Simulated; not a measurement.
# Li on Fe(100): change of the work function, part 3 of 5

Aim: the work function of Fe(100) at several coverages of Li (hollow site), and the dipole that each adsorbate carries.

Plane-wave DFT, PBE, built-in PAW (the session's first sound run).

So far, work function, upper face (eV): step 2 (the clean slab) 3.86; step 3 (21 atoms, coverage 0.25 ML, cell 2x2) 2.86.

## (4) The covered slab, k-mesh 5×5×1, coverage 0.5 ML

System of this step: Li/Fe(100). The cell holds 22 atoms: 20 Fe and 2 Li. Its edges and angles: a = 5.740 Å, b = 5.740 Å, c = 25.462 Å, α = 90.0°, β = 90.0°, γ = 90.0°. Vacuum lies along c.

Another coverage, to see how the dipoles act on each other as their distance changes.

The input, input.yaml:

```yaml
crystal:
  lattice:
    - [5.74, 0.0, 0.0]
    - [0.0, 5.74, 0.0]
    - [0.0, 0.0, 25.4615723836]
  atoms:
    - { symbol: Fe, position: [0.0, 0.0, 0.3534738493], spin: 2.97 }
    - { symbol: Fe, position: [0.25, 0.25, 0.4098332909], spin: 2.38 }
    - { symbol: Fe, position: [0.0, 0.0, 0.465519171], spin: 2.5 }
    - { symbol: Fe, position: [0.25, 0.25, 0.522025061], spin: 2.31 }
    - { symbol: Fe, position: [0.0, 0.0, 0.5748083629], spin: 2.92 }
    - { symbol: Fe, position: [0.0, 0.5, 0.3534738493], spin: 2.97 }
    - { symbol: Fe, position: [0.25, 0.75, 0.4098332909], spin: 2.38 }
    - { symbol: Fe, position: [0.0, 0.5, 0.465519171], spin: 2.5 }
    - { symbol: Fe, position: [0.25, 0.75, 0.522025061], spin: 2.31 }
    - { symbol: Fe, position: [0.0, 0.5, 0.5748083629], spin: 2.92 }
    - { symbol: Fe, position: [0.5, 0.0, 0.3534738493], spin: 2.97 }
    - { symbol: Fe, position: [0.75, 0.25, 0.4098332909], spin: 2.38 }
    - { symbol: Fe, position: [0.5, 0.0, 0.465519171], spin: 2.5 }
    - { symbol: Fe, position: [0.75, 0.25, 0.522025061], spin: 2.31 }
    - { symbol: Fe, position: [0.5, 0.0, 0.5748083629], spin: 2.92 }
    - { symbol: Fe, position: [0.5, 0.5, 0.3534738493], spin: 2.97 }
    - { symbol: Fe, position: [0.75, 0.75, 0.4098332909], spin: 2.38 }
    - { symbol: Fe, position: [0.5, 0.5, 0.465519171], spin: 2.5 }
    - { symbol: Fe, position: [0.75, 0.75, 0.522025061], spin: 2.31 }
    - { symbol: Fe, position: [0.5, 0.5, 0.5748083629], spin: 2.92 }
    - { symbol: Li, position: [0.25, 0.25, 0.6465261507] }
    - { symbol: Li, position: [0.75, 0.75, 0.6465261507] }
magnetization:
  spin_polarized: true
kpoints:
  mp_grid: { grid: [5, 5, 1] }
hamiltonian:
  xc: pbe
scf:
  occupations: { method: fermi_dirac, width: 0.1 }
  convergence: { dr2_threshold: 1.0e-08 }
efield:
  axis: 3
  dipole_correction: true
  ramp_position: 0.97
  ramp_width: 0.06
relax:
  f_tol: 0.02
  max_steps: 60
  constraints: [{ sites: [0, 1, 5, 6, 10, 11, 15, 16] }]
output:
  bader: true
  dos: { projected: true, e_range: [-8, 4] }
  write_potential: true
  write_density: true
  volumetric_format: npy
```

On the command line:

```
$ dft run input.yaml --threads 4 --pin off --max-ram 12288MiB --backend cpu --events-out ev --progress --plain --runs-dir out
```

Numbers of over 12 decimals in the logs are rounded to 6 here.

The program printed:

```text
[...]
Crystal: 22 atoms, lattice volume = 838.898 Å³
Basis set: ecut = 420 eV, 16497 PW (Γ), exchange–correlation on 80×80×360 points (8 copies of the dense FFT grid, shifted against one another)
Bands: 227, of which v1, the nominal top of the filled ones, is band 163 counted from 1 (162 counted from 0)
Symmetry: 16 space group operations
k-points: 6 of 25
[...]
Starting moments: Σ|m| = 52.32 μB on 20 of 22 sites
[...]
SCF iter   1: F=—  HF=-90007.718301 eV  |F-HF|=—  |Δ(HF+E_count)|=         —  Δρ=3.75e-2 (↑1.26e-2 ↓3.75e-2)  dr2=6.35e1  dr2_m=2.72e0  M=51.376 μB ∫|m|=51.951 μB  β_m=1.00  ethr=3.10e-3  p=-0.000 e·Å  D=-1.71e-6 V/Å  ΔV_dip=0.00 eV  dr2_dipole=1.40e-2  V_vac-E_F(+/−)=7.33/7.33 eV  ⟨swp⟩=11.0  Hψ=14628  notcnv=0  defer=110
[...]
SCF iter  16: F=-90009.739715 eV  HF=-90009.739715 eV  |F-HF|=3.00e-9  |Δ(HF+E_count)|=   1.38e-9  Δρ=4.05e-7 (↑2.33e-7 ↓4.05e-7)  dr2=3.98e-9  dr2_m=1.30e-10  M=51.487 μB ∫|m|=54.113 μB  ethr=1.00e-12  p=0.225 e·Å  D=4.85e-2 V/Å  ΔV_dip=-1.23 eV  dr2_dipole=2.01e-10  V_vac-E_F(+/−)=2.60/3.84 eV  ⟨swp⟩=14.8  Hψ=19313  notcnv=0
SCF 1 converged in 16 iterations: F = -90009.739715 eV  dr2 = 3.98e-9
[...]
relax step   1: F+E_penalty+E_count = -90009.73971533 eV  Δ(F+E_penalty+E_count) = +0.000e0 eV  max|allowed force component| = 1.950e-1 eV/Å  Δτ_max = 0.0000 Å  (16 SCF iters, accepted)
[...]
SCF iter  11: F=-90009.745739 eV  HF=-90009.745739 eV  |F-HF|=7.47e-9  |Δ(HF+E_count)|=   4.23e-9  Δρ=5.80e-7 (↑3.30e-7 ↓5.80e-7)  dr2=7.64e-9  dr2_m=3.17e-10  M=51.472 μB ∫|m|=54.108 μB  ethr=1.00e-12  p=0.231 e·Å  D=4.99e-2 V/Å  ΔV_dip=-1.27 eV  dr2_dipole=6.37e-10  V_vac-E_F(+/−)=2.57/3.84 eV  ⟨swp⟩=10.8  Hψ=16908  notcnv=0
SCF 2 converged in 11 iterations: F = -90009.745739 eV  dr2 = 7.64e-9
relax step   2: F+E_penalty+E_count = -90009.74573874 eV  Δ(F+E_penalty+E_count) = -6.023e-3 eV  max|allowed force component| = 1.117e-1 eV/Å  Δτ_max = 0.0369 Å  (11 SCF iters, accepted)
SCF iter   1: F=—  HF=-90009.748197 eV  |F-HF|=—  |Δ(HF+E_count)|=         —  Δρ=4.84e-4 (↑3.81e-4 ↓4.84e-4)  dr2=1.49e-3  dr2_m=1.09e-3  M=51.428 μB ∫|m|=54.058 μB  β_m=1.00  ethr=1.46e-5  p=0.231 e·Å  D=4.99e-2 V/Å  ΔV_dip=-1.27 eV  dr2_dipole=3.59e-5  V_vac-E_F(+/−)=2.57/3.84 eV  ⟨swp⟩=2.1  Hψ=4721  notcnv=0  defer=248
[...]
SCF iter  12: F=-90009.748013 eV  HF=-90009.748013 eV  |F-HF|=3.73e-9  |Δ(HF+E_count)|=  7.42e-10  Δρ=3.29e-7 (↑1.92e-7 ↓3.29e-7)  dr2=3.57e-9  dr2_m=9.37e-11  M=51.420 μB ∫|m|=54.049 μB  ethr=1.00e-12  p=0.230 e·Å  D=4.96e-2 V/Å  ΔV_dip=-1.26 eV  dr2_dipole=6.12e-10  V_vac-E_F(+/−)=2.57/3.84 eV  ⟨swp⟩=9.6  Hψ=15102  notcnv=0
SCF 3 converged in 12 iterations: F = -90009.748013 eV  dr2 = 3.57e-9
relax step   3: F+E_penalty+E_count = -90009.74801318 eV  Δ(F+E_penalty+E_count) = -2.274e-3 eV  max|allowed force component| = 3.421e-2 eV/Å  Δτ_max = 0.0166 Å  (12 SCF iters, accepted)
SCF iter   1: F=—  HF=-90009.748621 eV  |F-HF|=—  |Δ(HF+E_count)|=         —  Δρ=1.95e-4 (↑1.64e-4 ↓1.95e-4)  dr2=2.65e-4  dr2_m=1.90e-4  M=51.399 μB ∫|m|=54.024 μB  β_m=1.00  ethr=1.12e-6  p=0.230 e·Å  D=4.96e-2 V/Å  ΔV_dip=-1.26 eV  dr2_dipole=6.15e-7  V_vac-E_F(+/−)=2.57/3.84 eV  ⟨swp⟩=2.7  Hψ=4823  notcnv=0  defer=116
[...]
SCF iter  10: F=-90009.748245 eV  HF=-90009.748245 eV  |F-HF|=1.03e-8  |Δ(HF+E_count)|=   2.60e-9  Δρ=6.51e-7 (↑1.41e-7 ↓6.51e-7)  dr2=9.91e-9  dr2_m=8.03e-10  M=51.395 μB ∫|m|=54.019 μB  ethr=1.00e-12  p=0.229 e·Å  D=4.95e-2 V/Å  ΔV_dip=-1.26 eV  dr2_dipole=1.65e-9  V_vac-E_F(+/−)=2.58/3.84 eV  ⟨swp⟩=9.0  Hψ=16579  notcnv=0
SCF 4 converged in 10 iterations: F = -90009.748245 eV  dr2 = 9.91e-9
relax step   4: F+E_penalty+E_count = -90009.74824494 eV  Δ(F+E_penalty+E_count) = -2.318e-4 eV  max|allowed force component| = 2.830e-3 eV/Å  Δτ_max = 0.0088 Å  (10 SCF iters, accepted)
[...]
SCF converged after 10 iterations
Magnetization: 51.3947 μB (188.6973 up, 137.3027 down)
Absolute magnetization: 54.0209 μB (∫|ρ↑−ρ↓|, with the PAW one-centre terms)
[...]
Per-site moments (μB) at R_I (Å): [(2.969445, 1.025266), (2.371047, 1.021209), (2.473972, 1.021209), (2.298828, 0.997214), (2.723803, 0.997214), (2.969445, 1.025266), (2.381924, 1.021209), (2.473972, 1.021209), (2.241818, 1.003462), (2.723803, 0.997214), (2.969445, 1.025266), (2.381924, 1.021209), (2.473972, 1.021209), (2.241818, 1.003462), (2.723803, 0.997214), (2.969445, 1.025266), (2.371047, 1.021209), (2.473972, 1.021209), (2.298828, 0.997214), (2.723803, 0.997214), (-0.015724, 1.134116), (-0.015724, 1.134116)]
Free energy (F): -90009.748245 eV
[...]
Internal energy: -90008.944841 eV  (E = F + TS)
E sigma→0 (E₀):  -90009.346543 eV
Entropy (-TS):   -0.803404 eV (-36.518 meV/atom)
Fermi energy:    3.010226 eV
Dipole field:    D = 0.049525 V/Å  (p = 0.229602 e·Å, saw-weighted, corrected)
Work function:   Φ+ = 2.5766 eV   Φ− = 3.8376 eV
[...]
--- Forces (eV/Å), atoms counted from 1 ---
  atom   1  Fe    -0.00000000    -0.00000000     0.43052694
  atom   2  Fe     0.00000000     0.00000000    -0.42607136
  atom   3  Fe     0.00000000    -0.00000000     0.00005466
  atom   4  Fe     0.00000000     0.00000000    -0.00106800
  atom   5  Fe     0.00000000     0.00000000    -0.00121078
  atom   6  Fe    -0.00000000     0.00000000     0.43052694
  atom   7  Fe    -0.00000000    -0.00000000    -0.43442842
  atom   8  Fe     0.00000000     0.00000000     0.00005466
  atom   9  Fe     0.00000000    -0.00000000     0.00283040
  atom  10  Fe    -0.00000000    -0.00000000    -0.00121078
  atom  11  Fe    -0.00000000     0.00000000     0.43052694
  atom  12  Fe    -0.00000000     0.00000000    -0.43442842
  atom  13  Fe     0.00000000     0.00000000     0.00005466
  atom  14  Fe     0.00000000    -0.00000000     0.00283040
  atom  15  Fe    -0.00000000    -0.00000000    -0.00121078
  atom  16  Fe    -0.00000000    -0.00000000     0.43052694
  atom  17  Fe     0.00000000     0.00000000    -0.42607136
  atom  18  Fe     0.00000000    -0.00000000     0.00005466
  atom  19  Fe     0.00000000     0.00000000    -0.00106800
  atom  20  Fe    -0.00000000     0.00000000    -0.00121078
  atom  21  Li    -0.00000000    -0.00000000    -0.00004256
  atom  22  Li    -0.00000000    -0.00000000    -0.00004256
  max |Σ_I F_I| component: 7.66e-5 eV/Å
--- Band table (eV; the first three rows and the last of 12) ---
  k-point 0 ↑: bands = [... 159 lower, 1.7159, 1.7208, 1.7712, 1.7997, 1.7997, 1.9102, 1.9363, 1.9801, ... 60 higher]
  k-point 1 ↑: bands = [... 159 lower, 1.7188, 1.7417, 1.7609, 1.7848, 1.8266, 1.8708, 1.8863, 1.9405, ... 60 higher]
  k-point 2 ↑: bands = [... 159 lower, 1.6594, 1.6831, 1.6859, 1.6878, 1.7363, 1.7829, 1.7856, 1.8248, ... 60 higher]
  k-point 5 ↓: bands = [... 159 lower, 4.3920, 4.4053, 4.4411, 4.4627, 4.4689, 4.4724, 4.4734, 4.5659, ... 60 higher]
--- Relaxed structure (4 steps of the walk, 4 accepted, 0 SCFs on fresh bases) ---
  F+E_penalty+E_count = -90009.74824494 eV   max|allowed force component| = 2.830e-3 eV/Å
  atoms:
    - { symbol: Fe, position: [0.0, 0.0, 0.3534738493] }
    - { symbol: Fe, position: [0.25, 0.25, 0.4098332909] }
    - { symbol: Fe, position: [0, 0, 0.465521] }
    - { symbol: Fe, position: [0.25, 0.25, 0.522532] }
    - { symbol: Fe, position: [0, 0, 0.574127] }
    - { symbol: Fe, position: [0.0, 0.5, 0.3534738493] }
    - { symbol: Fe, position: [0.25, 0.750000, 0.4098332909] }
    - { symbol: Fe, position: [0, 0.5, 0.465521] }
    - { symbol: Fe, position: [0.25, 0.750000, 0.521445] }
    - { symbol: Fe, position: [0, 0.5, 0.574127] }
    - { symbol: Fe, position: [0.5, 0.0, 0.3534738493] }
    - { symbol: Fe, position: [0.750000, 0.25, 0.4098332909] }
    - { symbol: Fe, position: [0.5, 0, 0.465521] }
    - { symbol: Fe, position: [0.750000, 0.25, 0.521445] }
    - { symbol: Fe, position: [0.5, 0, 0.574127] }
    - { symbol: Fe, position: [0.5, 0.5, 0.3534738493] }
    - { symbol: Fe, position: [0.750000, 0.750000, 0.4098332909] }
    - { symbol: Fe, position: [0.5, 0.5, 0.465521] }
    - { symbol: Fe, position: [0.750000, 0.750000, 0.522532] }
    - { symbol: Fe, position: [0.5, 0.5, 0.574127] }
    - { symbol: Li, position: [0.25, 0.25, 0.646978] }
    - { symbol: Li, position: [0.750000, 0.750000, 0.646978] }
--- Bader charges: 22 sites ---
  site symbol  charge [e]  shift [e]    m [muB]
     0     Fe      0.0568     0.0001     3.1059
     1     Fe     -0.0700     0.0000     2.3121
     2     Fe      0.0323     0.0001     2.4378
     3     Fe     -0.0883     0.0001     2.2557
     4     Fe     -0.3494     0.0005     2.7741
     5     Fe      0.0568     0.0001     3.1059
     6     Fe     -0.0671     0.0000     2.3243
     7     Fe      0.0323     0.0001     2.4378
     8     Fe     -0.0731     0.0002     2.1962
     9     Fe     -0.3494     0.0005     2.7741
    10     Fe      0.0568     0.0001     3.1059
    11     Fe     -0.0671     0.0000     2.3243
    12     Fe      0.0323     0.0001     2.4378
    13     Fe     -0.0731     0.0002     2.1962
    14     Fe     -0.3494     0.0005     2.7741
    15     Fe      0.0568     0.0001     3.1059
    16     Fe     -0.0700     0.0000     2.3121
    17     Fe      0.0323     0.0001     2.4378
    18     Fe     -0.0883     0.0001     2.2557
    19     Fe     -0.3494     0.0005     2.7741
    20     Li      0.8191     0.0009    -0.0265
    21     Li      0.8191     0.0009    -0.0265
  estimated error of the sums over rays = 7.4e-4 e
```

It took 8.4 min on 4 threads of Arm Neoverse V2, shared host; peak memory 4.9 GiB; 32 min of CPU time.

Step by step:

```tsv
step	energy less that of the first step (eV)	largest force component (eV/Å)
1	0.0000	0.1950
2	-0.0060	0.1117
3	-0.0083	0.0342
4	-0.0085	0.0028
```

The run keeps the 16 symmetry operations that it works with, so distortions that break them were not tested.

The atoms that moved most (Å):

```tsv
atom	dx	dy	dz	length
Fe5	0.000	0.000	-0.017	0.017
Fe10	0.000	0.000	-0.017	0.017
Fe15	0.000	0.000	-0.017	0.017
Fe20	0.000	0.000	-0.017	0.017
Fe9	0.000	0.000	-0.015	0.015
Fe14	0.000	0.000	-0.015	0.015
Fe19	0.000	0.000	0.013	0.013
Fe4	0.000	0.000	0.013	0.013
```

Final coordinates:

```xyz
22
Lattice="5.7400 0.0000 0.0000 0.0000 5.7400 0.0000 0.0000 0.0000 25.4616" Properties=species:S:1:pos:R:3
Fe    0.0000    0.0000    9.0000
Fe    1.4350    1.4350   10.4350
Fe    0.0000    0.0000   11.8529
Fe    1.4350    1.4350   13.3045
Fe    0.0000    0.0000   14.6182
Fe    0.0000    2.8700    9.0000
Fe    1.4350    4.3050   10.4350
Fe    0.0000    2.8700   11.8529
Fe    1.4350    4.3050   13.2768
Fe    0.0000    2.8700   14.6182
Fe    2.8700    0.0000    9.0000
Fe    4.3050    1.4350   10.4350
Fe    2.8700    0.0000   11.8529
Fe    4.3050    1.4350   13.2768
Fe    2.8700    0.0000   14.6182
Fe    2.8700    2.8700    9.0000
Fe    4.3050    4.3050   10.4350
Fe    2.8700    2.8700   11.8529
Fe    4.3050    4.3050   13.3045
Fe    2.8700    2.8700   14.6182
Li    1.4350    1.4350   16.4731
Li    4.3050    4.3050   16.4731
```

This step gave:

```yaml
energy_at_zero_smearing: -90009.3465 eV
total_moment: 51.39 μB
work_function_upper_face: 2.577 eV
work_function_lower_face: 3.838 eV
dipole_along_the_normal: 0.2296 e·Å
step_between_the_vacuum_levels: -1.261 eV
```

The density of states has structure finer than the step of the table below, so its rows give means over 0.5 eV, whole bins alone (the curve runs from -8 to 1.98 eV). Peaks (eV: height): total -1.56: 67.4, -1.35: 67.3, -1.20: 82.7, -1.14: 74.8, -0.99: 75.6, -0.90: 82.4, 1.86: 67.4; up -3.61: 53.4, -3.55: 45.4, -3.19: 52.1, -1.20: 60.7, -1.14: 53.2, -0.99: 53.2, -0.90: 58.0; down -1.59: 41.7, -1.23: 38.2, 0.00: 35.8, 1.32: 36.6, 1.44: 35.8, 1.74: 42.4, 1.86: 64.7.

The density of states by energy, zero at the Fermi level; means over each step; values in states/eV a cell:

```tsv
energy (eV)	total	up	down
-7.5	1.22	0.668	0.556
-7.0	1.80	0.871	0.927
-6.5	1.40	0.976	0.427
-6.0	3.02	1.45	1.57
-5.5	3.01	1.72	1.29
-5.0	4.85	3.78	1.07
-4.5	14.1	11.9	2.19
-4.0	20.8	17.3	3.46
-3.5	28.2	23.9	4.29
-3.0	33.6	27.3	6.29
-2.5	38.3	25.3	13.1
-2.0	30.2	21.3	8.87
-1.5	43.5	25.7	17.7
-1.0	57.6	33.8	23.8
-0.5	30.0	16.3	13.7
0.0	23.5	7.13	16.3
0.5	22.2	4.22	18.0
1.0	22.6	3.95	18.7
1.5	31.4	4.48	26.9
```

Projected DOS per atom over height of the atomic layer and energy from the Fermi level. Layers: Fe4 Fe4 Fe4 Fe4 Fe4 Li2 from below.

Ten even steps from '_' (0.00 states/eV) to '@' (3.13 states/eV), each cell a mean:
```
==******==..
++======--..
==::::::==__
++..::..==__
==::::--==__
--++==++--__
++@@@@@@**..
++@@##@@##__
**====--++__
**--==--##__
%%--====**__
++==++==++__
==--::----__
----------__
..::::::..__
____________
____________
____________
____________
____________
____________
____________
```
Columns: height of the atomic layer (Å) from 9 to 16.5 (not evenly spaced); rows upwards: energy from the Fermi level (eV) from -7.96 to 1.95.

Projected DOS per atom, spin up over height of the atomic layer and energy from the Fermi level. Layers: Fe4 Fe4 Fe4 Fe4 Fe4 Li2 from below.

Ten even steps from '0' (0.00 states/eV) to '9' (2.19 states/eV), each cell a mean:
```
000001
000001
000000
010100
012200
143520
298940
486750
734260
723280
934360
746560
542330
434340
123210
000000
000000
000000
000000
000000
000000
000000
```
Columns: height of the atomic layer (Å) from 9 to 16.5 (not evenly spaced); rows upwards: energy from the Fermi level (eV) from -7.96 to 1.95.

Projected DOS per atom, spin down over height of the atomic layer and energy from the Fermi level. Layers: Fe4 Fe4 Fe4 Fe4 Fe4 Li2 from below.

Ten even steps from '_' (0.00 states/eV) to '@' (1.90 states/eV), each cell a mean:
```
**@@@@@@##..
%%##****==__
**::--::**__
%%..::..**__
**::..::**__
--------::__
++++++++++..
==++++**++__
::--::::::__
::------::__
..::::::::__
__......____
__......____
____________
____________
____________
____________
____________
____________
____________
____________
____________
```
Columns: height of the atomic layer (Å) from 9 to 16.5 (not evenly spaced); rows upwards: energy from the Fermi level (eV) from -7.96 to 1.95.

Site moment by atom:

```tsv
atom	site moment (μB)
Fe1	2.97
Fe2	2.37
Fe3	2.47
Fe4	2.30
Fe5	2.72
Fe6	2.97
Fe7	2.38
Fe8	2.47
Fe9	2.24
Fe10	2.72
Fe11	2.97
Fe12	2.38
Fe13	2.47
Fe14	2.24
Fe15	2.72
Fe16	2.97
Fe17	2.37
Fe18	2.47
Fe19	2.30
Fe20	2.72
Li21	-0.02
Li22	-0.02
```

The relaxation took 4 steps and lowered the energy by 0.0085 eV; the largest force on the free atoms ends at 0.0028 eV/Å.

The covered face has 2.58 eV, -1.28 eV against the clean one; the bare back face has moved by +0.01 eV, a measure of how thin the slab is.

## (5) The covered slab, k-mesh 10×10×1, coverage 1 ML

System of this step: Li/Fe(100). The cell holds 6 atoms: 5 Fe and 1 Li. Cell: a = 2.870 Å, b = 2.870 Å, c = 25.462 Å, α = 90.0°, β = 90.0°, γ = 90.0°. Vacuum lies along c.

Another coverage, to see how the dipoles act on each other as their distance changes.

input.yaml, the sections that differ from step 4:

```yaml
crystal:
  lattice:
    - [2.87, 0.0, 0.0]
    - [0.0, 2.87, 0.0]
    - [0.0, 0.0, 25.4615723836]
  atoms:
    - { symbol: Fe, position: [0.0, 0.0, 0.3534738493], spin: 2.97 }
    - { symbol: Fe, position: [0.5, 0.5, 0.4098332909], spin: 2.38 }
    - { symbol: Fe, position: [0.0, 0.0, 0.465519171], spin: 2.5 }
    - { symbol: Fe, position: [0.5, 0.5, 0.522025061], spin: 2.31 }
    - { symbol: Fe, position: [0.0, 0.0, 0.5748083629], spin: 2.92 }
    - { symbol: Li, position: [0.5, 0.5, 0.6465261507] }
kpoints:
  mp_grid: { grid: [10, 10, 1] }
relax:
  f_tol: 0.02
  max_steps: 60
  constraints: [{ sites: [0, 1] }]
output:
  bader: true
  write_potential: true
  write_density: true
  volumetric_format: npy
# magnetization, hamiltonian, scf, efield: as in step 4
```

The program printed:

```text
[...]
Crystal: 6 atoms, lattice volume = 209.724 Å³
Basis set: ecut = 420 eV, 4089 PW (Γ), exchange–correlation on 40×40×360 points (8 copies of the dense FFT grid, shifted against one another)
Bands: 58, of which v1, the nominal top of the filled ones, is band 42 counted from 1 (41 counted from 0)
[...]
--- Bader charges: 6 sites ---
  site symbol  charge [e]  shift [e]    m [muB]
     0     Fe      0.0567     0.0001     3.1042
     1     Fe     -0.0668     0.0000     2.3150
     2     Fe      0.0246     0.0002     2.3828
     3     Fe     -0.0740     0.0002     2.1646
     4     Fe     -0.7393     0.0005     2.4485
     5     Li      0.7987     0.0004    -0.0434
  estimated error of the sums over rays = 7.0e-4 e
[key lines of the parts left out:]
SCF converged after 11 iterations
Magnetization: 12.3718 μB (47.6859 up, 35.3141 down)
Free energy (F): -22605.074723 eV
Fermi energy:    3.036157 eV
Dipole field:    D = 0.031890 V/Å  (p = 0.036961 e·Å, saw-weighted, corrected)
Work function:   Φ+ = 3.0342 eV   Φ− = 3.8462 eV
```

Run time: 57 s. Hardware: 4 threads; peak memory 0.79 GiB.

Step by step:

```tsv
step	energy less that of the first step (eV)	largest force component (eV/Å)
1	0.0000	0.1025
2	-0.0030	0.0633
3	-0.0034	0.0168
```

The run keeps the 8 symmetry operations that it works with, so distortions that break them were not tested.

The atoms that moved most (Å):

```tsv
atom	dx	dy	dz	length
Li6	0.000	0.000	-0.076	0.076
Fe5	0.000	0.000	-0.021	0.021
Fe4	0.000	0.000	-0.012	0.012
```

The relaxed structure:

```xyz
6
Lattice="2.8700 0.0000 0.0000 0.0000 2.8700 0.0000 0.0000 0.0000 25.4616" Properties=species:S:1:pos:R:3
Fe    0.0000    0.0000    9.0000
Fe    1.4350    1.4350   10.4350
Fe    0.0000    0.0000   11.8554
Fe    1.4350    1.4350   13.2798
Fe    0.0000    0.0000   14.6145
Li    1.4350    1.4350   16.3854
```

The relaxation took 3 steps and lowered the energy by 0.0034 eV; the largest force on the free atoms ends at 0.017 eV/Å.

The covered face has 3.03 eV, -0.82 eV against the clean one; the bare back face has moved by +0.02 eV, a measure of how thin the slab is.

## (6) Work function against coverage

This step: plane-wave DFT, PBE, built-in PAW; work function against coverage.

The runs are now put side by side.

Numbers from this step:

* work function of the clean face: 3.856 eV
* largest change of the work function: -1.280 eV

Table of work function of the covered face by coverage:

```tsv
coverage (adsorbates/nm²)	work function of the covered face (eV)
0.00	3.86
3.04	2.86
6.07	2.58
12.14	3.03
```

The dipole per adsorbate comes from the change of the cell's dipole. Coverage, by row:

```tsv
coverage (1/nm²)	coverage (ML)	work function (eV)	change (eV)	dipole per adsorbate, positive end outwards (debye)	mean height of the added atoms over the highest substrate atom (Å)
3.035	0.25	2.861	-0.9953	0.869	1.771
6.07	0.5	2.577	-1.28	0.563	1.855
12.14	1	3.034	-0.822	0.183	1.771
```

(Continued in part 4 of 5.)

[Logs are printed without paths, hosts, clocks, repeated set-up lines and the standing remarks that a program may print on its own settings, such as how far it seeks lower states.]

[Hosts, paths, dates, database ids (printed as entryN), source tags and the programs' standing remarks are cut or masked in the printed files.]

[Maps of the electrostatic potential energy from the program leave out the sawtooth potential of an applied field or a dipole correction, so their vacuum need not be flat; planar profiles and work functions include it.]

[The density of states shown here was stored with 400 of the rows of the run's finer table, so its peaks can read low, often by over a quarter, or be missed, and its means over a window can be off by a tenth or more.]
